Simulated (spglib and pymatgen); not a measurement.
# Er(CoGe)₂ in I4/mmm

Space group I4/mmm (No. 139); a = b = 3.9051 Å, c = 10.0000 Å, α = β = γ = 90.00°

```
atom  site  symmetry       x       y       z
----  ----  --------  ------  ------  ------
Er      2a     4/mmm  0.0000  0.0000  0.0000
Co      4d      -4m2  0.0000  0.5000  0.2500
Ge      4e       4mm  0.0000  0.0000  0.3726
```

The cell is strained by +2 % along [111]; perpendicular directions and fractional coordinates are kept.

### Question
What space group results, and how do the sites split?

### Answer
Monoclinic, point group 2/m (order 4, from 16), Pearson symbol mS10. Sites in one of the equivalent settings:

Space group C2/m (No. 12); a = 5.5487 Å, b = 5.5227 Å, c = 5.7445 Å, α = γ = 90.00°, β = 117.91°

```csv
atom,site,symmetry,x,y,z
Er,2a,2/m,0.0000,0.0000,0.0000
Co,4h,2,0.5000,0.2500,0.5000
Ge,4i,m,0.1274,0.5000,0.2548
```

Coordinates from mp-5497 of the Materials Project (computed, not measured). (spglib and pymatgen; tolerance 0.01 Å.)
